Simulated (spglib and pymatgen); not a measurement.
Simulated powder pattern, Fe Kα, λ = 1.93735 Å (kinematic, ideal powder, no thermal factors, no anomalous dispersion; the 14 strongest lines at most, above 1 %, up to 2θ = 90°):

| 2θ (°) | I/Imax (%) |
|---|---|
| 20.06 | 30 |
| 22.64 | 23 |
| 23.88 | 29 |
| 32.39 | 25 |
| 35.89 | 27 |
| 36.27 | 20 |
| 36.27 | 31 |
| 36.88 | 100 |
| 40.45 | 65 |
| 40.77 | 74 |
| 40.78 | 50 |
| 42.72 | 22 |
| 49.29 | 57 |
| 68.01 | 24 |

Q: Which structure gives this pattern?
A) TaTlS3, Pnma (No. 62), a = 9.3636 Å, b = 3.5205 Å, c = 14.4419 Å, α = β = γ = 90.00°
B) YbTlS2, R-3m, hexagonal axes (No. 166), a = b = 4.0917 Å, c = 20.2579 Å, α = β = 90.00°, γ = 120.00°
C) TlCr3S5, C2/m (No. 12), a = 19.5170 Å, b = 3.5034 Å, c = 12.0933 Å, α = γ = 90.00°, β = 122.40°
D) Tl2Pt5S6, P2₁/c (No. 14), a = 7.0110 Å, b = 7.0140 Å, c = 12.4020 Å, α = γ = 90.00°, β = 116.26°

A: D, Tl2Pt5S6, P2₁/c (No. 14), a = 7.0110 Å, b = 7.0140 Å, c = 12.4020 Å, α = γ = 90.00°, β = 116.26°

Other candidates: TaTlS3, DFT-relaxed, Materials Project mp-10795; YbTlS2, DFT-relaxed, Materials Project mp-16472; TlCr3S5, DFT-relaxed, Materials Project mp-542443.

Coordinates from mp-28805 of the Materials Project (computed, not measured). Worked out with spglib and pymatgen to 0.01 Å.
